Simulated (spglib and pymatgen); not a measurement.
# CrMoF₆: a form to analyse

A powder of CrMoF₆ is trigonal.

Simulated powder pattern, Ag Kα, λ = 0.560885 Å (kinematic, ideal powder, no thermal factors, no anomalous dispersion; the 18 strongest lines at most, above 1 %, up to 2θ = 30°):

```tsv
2θ (°)	I/Imax (%)
7.74	6.5
8.72	100
11.87	33
12.80	12
14.58	22
15.51	13
17.49	18
18.97	37
20.05	7.5
20.16	17
21.74	14
22.27	16
23.86	6.6
24.50	5.1
27.17	6.7
27.26	8.5
28.46	4.2
29.41	7.6
```

Task: Index the lines and give the lattice centring and cell parameters.

Result: Centring R, a = b = 5.030 Å, c = 13.871 Å, α = β = 90.00°, γ = 120.00°. Lines: 7.74° (1 0 -1 1), 8.72° (0 1 -1 2), 11.87° (1 0 -1 4), 12.80° (1 1 -2 0), 14.58° (2 -1 -1 3)+(1 1 -2 3), 15.51° (2 0 -2 2), 17.49° (0 2 -2 4), 18.97° (1 1 -2 6)+(2 -1 -1 6), 20.05° (0 1 -1 8), 20.16° (1 2 -3 2)+(3 -2 -1 2), 21.74° (2 1 -3 4)+(3 -1 -2 4), 22.27° (3 0 -3 0), 23.86° (2 0 -2 8), 24.50° (1 0 -1 10), 27.17° (3 -2 -1 8)+(1 2 -3 8), 27.26° (4 -1 -3 2)+(3 1 -4 2), 28.46° (4 -3 -1 4)+(1 3 -4 4), 29.41° (4 -2 -2 6)+(2 2 -4 6). The structure behind the pattern has space group R-3, hexagonal axes (No. 148); the lines alone need not fix it.

Structure: Materials Project mp-557158, relaxed with DFT. Worked out with spglib and pymatgen to 0.01 Å.
